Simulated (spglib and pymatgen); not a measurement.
TiTeS: a form to analyse

Here is the system:

```xyz
3
Lattice="3.6035 0.0000 0.0000 -1.8018 3.1207 0.0000 0.0000 0.0000 6.5256" Properties=species:S:1:pos:R:3 pbc="T T T"
Ti     0.0000     2.0805     0.2171
Te     0.0000     0.0000     4.8747
S      1.8018     1.0402     1.4338
```

Q: Reduce this cell to its standard setting and name the space group.

A: Trigonal, point group 3m, Pearson symbol hP3; the primitive cell holds 3 atoms. Sites, in one of the equivalent choices of origin:

Space group P3m1 (No. 156); a = b = 3.6035 Å, c = 6.5256 Å, α = β = 90.00°, γ = 120.00°

```json
[
 {"atom": "Ti", "site": "1b", "symmetry": "3m.", "x": "0.3333", "y": "0.6667", "z": "0.0333"},
 {"atom": "Te", "site": "1a", "symmetry": "3m.", "x": "0.0000", "y": "0.0000", "z": "0.7470"},
 {"atom": "S", "site": "1c", "symmetry": "3m.", "x": "0.6667", "y": "0.3333", "z": "0.2197"}
]
```

Structure: Materials Project mp-1216680, relaxed with DFT. (spglib and pymatgen; tolerance 0.01 Å.)
